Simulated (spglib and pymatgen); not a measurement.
Space group Fm-3m (No. 225); a = 10.8562 Å, b = 10.8562 Å, c = 10.8562 Å, α = 90.00°, β = 90.00°, γ = 90.00°

```csv
atom,site,symmetry,x,y,z
Cs,8c,-43m,0.2500,0.2500,0.2500
Na,4b,m-3m,0.5000,0.5000,0.5000
Ho,4a,m-3m,0.0000,0.0000,0.0000
Cl,24e,4m.m,0.0000,0.0000,0.2423
```

**Question.** Treat the ions as point charges Cs +1, Na +1, Ho +3, Cl -1: what are the Madelung potentials and the lattice sum per formula unit?

**Answer.** Ewald energy -71.86 eV per Cs2NaHoCl6 (-6933 kJ/mol). Potentials: Cs (8c) -7.14 V, Na (4b) -11.05 V, Ho (4a) -21.85 V, Cl (24e) 8.81 V (zero of potential: the cell average). This is the point-charge term alone, without repulsion, polarisation or covalency.

Coordinates from mp-542951 of the Materials Project (computed, not measured). Worked out with spglib and pymatgen to 0.01 Å.
